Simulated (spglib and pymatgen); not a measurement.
Total pair distribution g(r) of the ideal crystal, all pairs weighted alike, broadened by a Gaussian of σ = 0.08 Å:

```
r (Å) | g(r)
      1.6 |  0.00
      1.7 |  0.02
      1.8 | ### 0.40
      1.9 | ################### 2.12
      2.0 | ############################## 3.42
      2.1 | ############## 1.59
      2.2 | ## 0.18
      2.3 |  0.01
      2.4 | # 0.10
      2.5 | ##### 0.57
      2.6 | ######### 1.04
      2.7 | ######### 1.07
      2.8 | ##################### 2.36
      2.9 | ######################### 2.83
      3.0 | ######### 1.01
      3.1 | ## 0.28
      3.2 | ######### 1.03
      3.3 | ############ 1.35
      3.4 | ###### 0.69
      3.5 | ## 0.22
      3.6 | #### 0.48
      3.7 | ############ 1.34
      3.8 | ############# 1.49
      3.9 | ############# 1.47
      4.0 | ########### 1.21
      4.1 | ##### 0.61
      4.2 | ##### 0.59
      4.3 | ##### 0.53
      4.4 | ##### 0.59
      4.5 | ####### 0.84
      4.6 | ############ 1.32
      4.7 | ############## 1.58
      4.8 | ########### 1.26
      4.9 | ###### 0.68
      5.0 | ####### 0.79
      5.1 | ###### 0.63
      5.2 | ######## 0.91
      5.3 | ############## 1.60
      5.4 | ############## 1.63
      5.5 | ############# 1.45
      5.6 | ########## 1.11
      5.7 | ####### 0.79
      5.8 | ####### 0.76
      5.9 | ##### 0.56
      6.0 | ## 0.22
```

Pick the candidate that matches the pair distribution.
A. Sr2CaIrO6, P2₁/c (No. 14), a = 5.8012 Å, b = 5.9388 Å, c = 10.0667 Å, α = γ = 90.00°, β = 124.84°
B. Sr3CaIrO6, R-3c, hexagonal axes (No. 167), a = b = 9.8322 Å, c = 11.5795 Å, α = β = 90.00°, γ = 120.00°
C. CaCu3(IrO3)4, Im-3 (No. 204), a = b = c = 7.5291 Å, α = β = γ = 90.00°

C, CaCu3(IrO3)4, Im-3 (No. 204), a = b = c = 7.5291 Å, α = β = γ = 90.00°

Other candidates: Sr3CaIrO6, DFT-relaxed, Materials Project mp-559635; Sr2CaIrO6, DFT-relaxed, Materials Project mp-15002.

Coordinates from mp-1105220 of the Materials Project (computed, not measured). (spglib and pymatgen; tolerance 0.01 Å.)
